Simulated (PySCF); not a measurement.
Gas-phase reaction: 2 SiO(OH)2 + H2 → 2 SiH3 + 3 O2

Method: PySCF energies plus ideal-gas RRHO corrections (1 bar). † marks an energy on the PBE0/def2-TZVP geometry and frequencies; other levels use their own. MP2 freezes the core. 6-31G* has spherical d functions here. Open shells (unrestricted): SiH3 (multiplicity 2), O2 (multiplicity 3); the rest are closed-shell singlets. B3LYP is the form with VWN-RPA correlation. SiO(OH)2: computed as isolated molecules; such fragments, hydroxides, amides, oligomers or adducts are transient or little studied in the gas. MP2 isn't extrapolated to the basis-set limit.

```tsv
level	ΔH°(298 K), kJ
B3LYP/6-31G*	1651
B3LYP/def2-TZVP†	(withheld)
BLYP/def2-TZVP†	1789
HF/6-31G*	(withheld)
HF/def2-TZVP†	1623
MP2/def2-SVP†	(withheld)
PBE/def2-SVP	1618
PBE/def2-TZVP†	1785
PBE0/def2-TZVP	(withheld)
```

Question: Complete the blanks.

Answer: 
- B3LYP/def2-TZVP†, ΔH°(298 K), kJ: 1839
- HF/6-31G*, ΔH°(298 K), kJ: 1465
- MP2/def2-SVP†, ΔH°(298 K), kJ: 1781
- PBE0/def2-TZVP, ΔH°(298 K), kJ: 1814
